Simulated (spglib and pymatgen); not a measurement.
Simulated powder pattern, Cu Kα, λ = 1.54184 Å (kinematic, ideal powder, no thermal factors, no anomalous dispersion; the 14 strongest lines at most, above 1 %, up to 2θ = 90°):

```csv
2θ (°),I/Imax (%)
17.84,100
28.65,27
31.78,51
34.93,100
43.53,22
45.22,19
48.25,22
49.61,11
50.55,29
50.85,15
51.96,18
54.32,9.2
61.22,11
61.73,14
```

Which structure gives this pattern?
A) CaTiO3, R-3, hexagonal axes (No. 148), a = b = 5.3410 Å, c = 15.1737 Å, α = β = 90.00°, γ = 120.00°
B) CaH2O2, C2 (No. 5), a = 6.3170 Å, b = 3.5914 Å, c = 5.0112 Å, α = γ = 90.00°, β = 97.25°
C) CaAgO2, Cmmm (No. 65), a = 6.7255 Å, b = 9.5496 Å, c = 3.3027 Å, α = β = γ = 90.00°
D) MnHO2, Cm (No. 8), a = 5.6593 Å, b = 2.8881 Å, c = 4.7520 Å, α = γ = 90.00°, β = 107.53°

B, CaH2O2, C2 (No. 5), a = 6.3170 Å, b = 3.5914 Å, c = 5.0112 Å, α = γ = 90.00°, β = 97.25°

Other candidates: CaAgO2, DFT-relaxed, Materials Project mp-997005; CaTiO3, DFT-relaxed, Materials Project mp-754701; MnHO2, DFT-relaxed, Materials Project mp-1002573.

Coordinates from mp-626644 of the Materials Project (computed, not measured). (spglib and pymatgen; tolerance 0.01 Å.)
